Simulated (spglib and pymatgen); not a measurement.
## ReRh$_{3}$: one structure

This cell was written in a non-standard basis with a shifted origin.

```
CELL_PARAMETERS angstrom
     -0.79038     4.09505    -3.50912
      5.00704    -4.13701     2.51041
     -4.66821    -5.12035    -0.69089
ATOMIC_POSITIONS crystal
  Re 0.84466 0.59413 0.92020
  Re 0.34466 0.42746 0.25353
  Rh 0.84466 0.09221 0.41828
  Rh 0.34466 0.92938 0.75545
  Rh 0.35042 0.59796 0.92403
  Rh 0.85042 0.92938 0.75545
  Rh 0.83891 0.42363 0.24969
  Rh 0.33891 0.09221 0.41828
```

Problem. Reduce this cell to its standard setting and name the space group.

Solution. Hexagonal, point group 6/mmm, Pearson symbol hP8; the primitive cell holds 8 atoms. Sites, in one of the equivalent choices of origin:

Space group P6₃/mmc (No. 194); a = b = 5.4505 Å, c = 4.3335 Å, α = β = 90.00°, γ = 120.00°

```csv
atom,site,symmetry,x,y,z
Re,2d,-6m2,0.6667,0.3333,0.2500
Rh,6h,mm2,0.1686,0.3372,0.2500
```

Coordinates from mp-867865 of the Materials Project (computed, not measured). (spglib and pymatgen; tolerance 0.01 Å.)
